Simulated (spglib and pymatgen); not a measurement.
Space group F-43m (No. 216); a = b = c = 7.0137 Å, α = β = γ = 90.00°

```csv
atom,site,symmetry,x,y,z
Lu,4d,-43m,0.7500,0.7500,0.7500
In,4a,-43m,0.0000,0.0000,0.0000
Co,16e,.3m,0.3748,0.3748,0.3748
```

Task: Do the factor-group analysis of the Γ-point phonons.

Result: Point group -43m, 6 atoms in the primitive cell, 18 modes. Γ = A1 + E + T1 + 4T2. Acoustic: T2. IR active: 3T2. Raman active: A1 + E + 3T2. Silent: T1. (Labels as in phonopy's character tables, standard setting.)

Structure: Materials Project mp-1025033, relaxed with DFT. (spglib and pymatgen; tolerance 0.01 Å.)
